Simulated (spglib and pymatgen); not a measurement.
```yaml
crystal:
  lattice:
    - [2.12497, 1.22685, 7.68589]
    - [-2.12497, 1.22685, 7.68589]
    - [0.00000, -2.45370, 7.68589]
  atoms:
    - { symbol: Rb, position: [0.00000, 0.00000, 0.00000] }
    - { symbol: Pr, position: [0.50000, 0.50000, 0.50000] }
    - { symbol: S, position: [0.23317, 0.23317, 0.23317] }
    - { symbol: S, position: [0.76683, 0.76683, 0.76683] }
```

Task: Compute the reciprocal basis b1, b2, b3 (a_i·b_j = 2π δ_ij).

Result: rows in 1/Å:
```
 1.4784   0.8536   0.2725
-1.4784   0.8536   0.2725
 0.0000  -1.7071   0.2725
```

Zone volume 2.063 Å⁻³.

Task: How many irreducible k-points remain of a Γ-centred 10×10×10 mesh, with time reversal?

Result: 116 of 1000.

The structure is the DFT-relaxed one (GGA, GGA+U or r2SCAN) of Materials Project entry mp-9362. Analysis: spglib and pymatgen, 0.01 Å.
